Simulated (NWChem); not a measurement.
Molecule: CH₆BeOSi; SMILES [O]([Be][SiH3])C

```xyz
10

Be     0.0009    -0.0332     0.0023
O      0.0004    -1.4276     0.0032
C     -0.0003    -2.8028    -0.0023
H      0.1737    -3.1955    -1.0192
H      0.7916    -3.2026     0.6548
H     -0.9669    -3.2006     0.3528
Si    -0.0001     2.1329    -0.0004
H     -1.3709     2.7018     0.2233
H      0.4902     2.7013    -1.3000
H      0.8791     2.7049     1.0730
```
Atoms are numbered in this order, from 1.

Program: NWChem. Pople sets run with spherical d functions. All runs use the structure optimised with PBE0/def2-SVP.

For level TPSS/6-31+G*:

```
Item                         Value
---------------------------  -----
highest occupied level (eV)  -6.87
orbital gap (eV)              6.02
dipole (D)                    2.49
```

How do the values read with level TPSS/STO-3G instead?


| Property | Result |
|---|---|
| highest occupied level (eV) | -4.64 |
| orbital gap (eV) | 7.51 |
| dipole (D) | 2.99 |
